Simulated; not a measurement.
In doubt: masses and optical values from hybrid runs of this build are listed as unsure (in some of the runs), which bears on the screening that GW takes from such a start.

Consider WSeS (2H monolayer (Janus)).

The cell holds 3 atoms: 1 W, 1 S and 1 Se. Its edges and angles: a = 3.207 Å, b = 3.207 Å, c = 29.700 Å, α = 90.0°, β = 90.0°, γ = 120.0°. Vacuum lies along c.

```xyz
3
Lattice="3.2072 0.0000 0.0000 -1.6036 2.7775 0.0000 0.0000 0.0000 29.7000" Properties=species:S:1:pos:R:3
W     0.0000    1.8517   14.9366
S     1.6036    0.9258   16.4698
Se    1.6036    0.9258   13.2302
```

The structure was relaxed with PBEsol. The runs that relaxed it are not among those shown. Spin-orbit coupling is left out unless a run names it.

Gaps computed with an electronic-structure code without a self-energy: HSE06 2.34 eV, r2SCAN 1.96 eV and PBE0 3.00 eV.

Question: What gap should G0W0 on HSE06 give (6×6×1 mesh, 238 empty bands, screening to 54 eV, PAW set soft_1 files)?

About 2.80 eV: on its mesh the run moves the gap from 2.34 eV by +0.47 eV. A band edge moves to another state on the way. Among the scalar-relativistic levels given, PBE0 is nearest (+0.20 eV). Bands and cutoff are finite, so the gap is not at the basis limit. The miss can reach some tenths of an eV and take either sign; the mesh is an error of its own. The mesh in the plane is coarse for a sheet; gap and any exciton binding can still move on denser ones. The many-body steps are scalar-relativistic: spin-orbit coupling is not in them.

Wall times in the study that this comes from, which may hold more runs than are used here (WSeS, 3 atoms), all on 8 threads of AMD EPYC 9B14 (Zen 4), shared host:

| run | level | k-mesh | cutoff | empty bands | screening cutoff | frequencies | wall time |
| --- | --- | --- | --- | --- | --- | --- | --- |
| SCF and bands | HSE06 | 6×6×1 | 420 eV | – | – | – | 25 s |
| SCF and bands | r2SCAN | 9×9×1 | 500 eV | – | – | – | 2.8 s |
| G0W0 | HSE06 | 6×6×1 | 420 eV | 238 | 54 eV | contour deformation | 90 s |
| SCF and bands | PBE0 | 6×6×1 | 420 eV | – | – | – | 24 s |

[Paths, hosts, dates, memory and timing lines, banners, echoed tables and standing remarks are left out of the program output.]

[Logs are printed without paths, hosts, clocks, repeated set-up lines and the standing remarks that a program may print on its own settings, such as how far it seeks lower states.]

[Runs of the session that timed out or met a known fault of the program may be left out.]

[Cells called generated may have been cut or substituted from an entry of the Crystallography Open Database or the Materials Project.]

[Hosts, paths, dates, database ids (printed as entryN), source tags and the programs' standing remarks are cut or masked in the printed files.]
